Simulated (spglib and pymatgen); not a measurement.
## Er$_{2}$Ga$_{8}$Co in P4/mmm

Space group P4/mmm (No. 123); a = 4.170 Å, b = 4.170 Å, c = 10.967 Å, α = 90.00°, β = 90.00°, γ = 90.00°

| atom | site | symmetry | x | y | z |
|---|---|---|---|---|---|
| Er | 2h | 4mm | 0.5000 | 0.5000 | 0.3057 |
| Ga | 4i | 2mm. | 0.0000 | 0.5000 | 0.1159 |
| Ga | 2g | 4mm | 0.0000 | 0.0000 | 0.3050 |
| Ga | 2e | mmm. | 0.0000 | 0.5000 | 0.5000 |
| Co | 1c | 4/mmm | 0.5000 | 0.5000 | 0.0000 |

The cell is strained by +2 % along [001]; perpendicular directions and fractional coordinates are kept.

Task: Which space group has the crystal after this change?

Result: Tetragonal, point group 4/mmm (order 16, from 16), Pearson symbol tP11. Geometry alone; nothing is said of energy. Sites in one of the equivalent settings:

Space group P4/mmm (No. 123); a = b = 4.1704 Å, c = 11.1862 Å, α = β = γ = 90.00°

| atom | site | symmetry | x | y | z |
|---|---|---|---|---|---|
| Er | 2h | 4mm | 0.5000 | 0.5000 | 0.3057 |
| Ga | 4i | 2mm. | 0.0000 | 0.5000 | 0.1159 |
| Ga | 2g | 4mm | 0.0000 | 0.0000 | 0.3050 |
| Ga | 2e | mmm. | 0.0000 | 0.5000 | 0.5000 |
| Co | 1c | 4/mmm | 0.5000 | 0.5000 | 0.0000 |

Structure: Materials Project mp-985468, relaxed with DFT. By spglib and pymatgen, symprec 0.01 Å.
